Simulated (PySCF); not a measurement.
dichlorodifluoromethane (CCl2F2), SMILES ClC(F)(Cl)F. Geometry optimised at PBE-D3(BJ)/def2-SVP.

Give the equilibrium geometry at PBE-D3(BJ)/def2-SVP (PySCF confirms it by a frequency run) as Cartesian coordinates in Å, and its point group. (The exact figures need the calculation; the answer reports its results.)

point group C2v.
```xyz
5

F      0.0000    -1.0844     1.1314
C      0.0000     0.0000     0.3485
F      0.0000     1.0844     1.1314
Cl    -1.4723     0.0000    -0.6605
Cl     1.4723     0.0000    -0.6605
```
